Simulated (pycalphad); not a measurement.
# Phase fractions of Al-1.294Cu-0.2236Li (wt.%)

All values are pycalphad results on the COST 507 light-alloy database (1999) (1 atm), not direct measurements. The database dates from 1999; later assessments differ in places, in temperatures and in the compounds included. Amounts are mole fractions of atoms. Kinetics are ignored, which matters at the lower temperatures.

```tsv
T (K)	liquid	fcc	ALCULI_TB	ALCULI_T1
940	1.000	-	-	-
900	0.006	0.994	-	-
660	-	1.000	-	-
620	-	0.993	0.007	-
580	-	0.988	0.012	-
540	-	0.986	0.014	-
500	-	0.982	0.008	0.009
460	-	0.979	trace	0.021
420	-	0.978	-	0.022
```

Database names, with the compositions (at.%) that they take in these runs: ALCULI_TB: Al 60 Cu 32 Li 8; ALCULI_T1: Al 50 Cu 25 Li 25.
